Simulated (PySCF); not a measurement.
Gas-phase reaction: CH₂FCF₃ + 2 F → 2 H + C₂F₆

Method: PySCF energies plus ideal-gas RRHO corrections (1 bar). † marks an energy on the PBE0/def2-TZVP geometry and frequencies; other levels use their own. MP2 and CCSD(T) freeze the core. 6-31G* has spherical d functions here. Open shells (unrestricted): F (multiplicity 2, electronic degeneracy 6), H (multiplicity 2); the rest are closed-shell singlets. Spin-orbit splitting is ignored; it lowers the true energy and changes the entropy of F. B3LYP is the form with VWN-RPA correlation. MP2 isn't extrapolated to the basis-set limit; its ΔH°(298 K) is -219.8 kJ in def2-SVP and -213.1 kJ in def2-TZVPP. CCSD(T) isn't extrapolated to the basis-set limit. The harmonic model lacks anharmonicity and excited electronic states, which grow with temperature; levels with a mode under 35 cm⁻¹ are left out. Internal rotation in CH₂FCF₃, C₂F₆ is treated as a harmonic vibration of one conformer, which makes the entropy rough.

ΔH° and ΔS° at 298 K: B3LYP/6-31G* -181 kJ, -73 J/K; CCSD(T)/def2-SVP† -154 kJ, -76 J/K; HF/def2-TZVP† -4 kJ, -76 J/K; MP2/def2-SVP† -220 kJ, -76 J/K.

Problem. With the heat capacities included, give log10 K (1 bar) at 500, 600, 1400, 2000, 2500 K from B3LYP/6-31G*, CCSD(T)/def2-SVP†, HF/def2-TZVP†, MP2/def2-SVP†.

Solution. 
```
T (K)  B3LYP/6-31G*  CCSD(T)/def2-SVP†  HF/def2-TZVP†  MP2/def2-SVP†
-----  ------------  -----------------  -------------  -------------
500            15.2               12.2           -3.4           19.1
600            12.2                9.6           -3.4           15.4
1400            3.8                2.6           -3.0            5.0
2000            2.0                1.1           -2.8            2.8
2500            1.2                0.4           -2.7            1.8
```
